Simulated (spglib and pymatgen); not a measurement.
Total pair distribution g(r) of the ideal crystal, all pairs weighted alike, broadened by a Gaussian of σ = 0.08 Å:

| r (Å) | g(r) |
|---|---|
| 2.0 | 0.00 |
| 2.1 | 0.04 |
| 2.2 | 0.93 |
| 2.3 | 4.12 |
| 2.4 | 3.83 |
| 2.5 | 0.75 |
| 2.6 | 0.05 |
| 2.7 | 0.36 |
| 2.8 | 1.45 |
| 2.9 | 1.25 |
| 3.0 | 0.24 |
| 3.1 | 0.40 |
| 3.2 | 2.01 |
| 3.3 | 2.55 |
| 3.4 | 2.35 |
| 3.5 | 1.85 |
| 3.6 | 0.58 |
| 3.7 | 0.86 |
| 3.8 | 0.79 |
| 3.9 | 1.07 |
| 4.0 | 2.80 |
| 4.1 | 1.75 |
| 4.2 | 0.23 |
| 4.3 | 0.01 |
| 4.4 | 0.01 |
| 4.5 | 0.39 |
| 4.6 | 2.22 |
| 4.7 | 2.73 |
| 4.8 | 0.74 |
| 4.9 | 0.04 |
| 5.0 | 0.00 |
| 5.1 | 0.09 |
| 5.2 | 0.97 |
| 5.3 | 2.13 |
| 5.4 | 1.00 |
| 5.5 | 0.23 |
| 5.6 | 1.14 |
| 5.7 | 2.03 |
| 5.8 | 0.76 |
| 5.9 | 0.06 |
| 6.0 | 0.11 |

Question: Which structure gives this pair distribution?
(A) Ba2H3I, P-3m1 (No. 164), a = b = 4.5364 Å, c = 8.1196 Å, α = β = 90.00°, γ = 120.00°
(B) SrCaI4, P2/m (No. 10), a = 7.2807 Å, b = 4.6621 Å, c = 8.1093 Å, α = γ = 90.00°, β = 90.23°
(C) CaHI, P4/nmm, origin choice 1 (No. 129), a = b = 4.0233 Å, c = 9.3431 Å, α = β = γ = 90.00°
(D) Sr2H3I, P-3m1 (No. 164), a = b = 4.2427 Å, c = 7.6828 Å, α = β = 90.00°, γ = 120.00°

Answer: C, CaHI, P4/nmm, origin choice 1 (No. 129), a = b = 4.0233 Å, c = 9.3431 Å, α = β = γ = 90.00°

Other candidates: Ba2H3I, DFT-relaxed, Materials Project mp-1018651; SrCaI4, DFT-relaxed, Materials Project mp-1101340; Sr2H3I, DFT-relaxed, Materials Project mp-1019269.

The structure is the DFT-relaxed one (GGA, GGA+U or r2SCAN) of Materials Project entry mp-24204. (spglib and pymatgen; tolerance 0.01 Å.)
